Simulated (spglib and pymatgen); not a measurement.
```cif
data_Fe2Ga2S14Tb6
_chemical_formula_sum 'Tb6 Ga2 Fe2 S14'
_space_group_name_H-M_alt 'P63'
_space_group_IT_number 173
_space_group_name_Hall 'P 6c'
_cell_length_a 9.66974
_cell_length_b 9.66974
_cell_length_c 6.13989
_cell_angle_alpha 90.000
_cell_angle_beta 90.000
_cell_angle_gamma 120.000
loop_
_atom_site_label
_atom_site_type_symbol
_atom_site_symmetry_multiplicity
_atom_site_Wyckoff_symbol
_atom_site_fract_x
_atom_site_fract_y
_atom_site_fract_z
_atom_site_occupancy
Tb1 Tb 6 c 0.22476 0.37794 0.32076 1
Ga1 Ga 2 b 0.66667 0.33333 0.39407 1
Fe1 Fe 2 a 0.00000 0.00000 0.00216 1
S1 S 6 c 0.23798 0.10093 0.23646 1
S2 S 6 c 0.08879 0.51895 0.05276 1
S3 S 2 b 0.66667 0.33333 0.02511 1
```

Problem. Can this crystal be polar, piezoelectric or chiral, and how many independent tensor components has it?

Solution. 
| Quantity | Result |
|---|---|
| Point group | 6 |
| Centre of inversion | no |
| Chiral (Sohncke) group | yes |
| Spontaneous polarisation | allowed, components z |
| Dielectric tensor | 2 independent; non-zero ε11, ε22, ε33 |
| Piezoelectric tensor | 4 independent; non-zero d14, d15, d24, d25, d31, d32, d33 |
| Elastic tensor | 5 independent; non-zero C11, C12, C13, C22, C23, C33, C44, C55, C66 |

(Cartesian frame: a along x, b in the xy plane; Voigt indices.)

Coordinates from mp-1190757 of the Materials Project (computed, not measured). By spglib and pymatgen, symprec 0.01 Å.
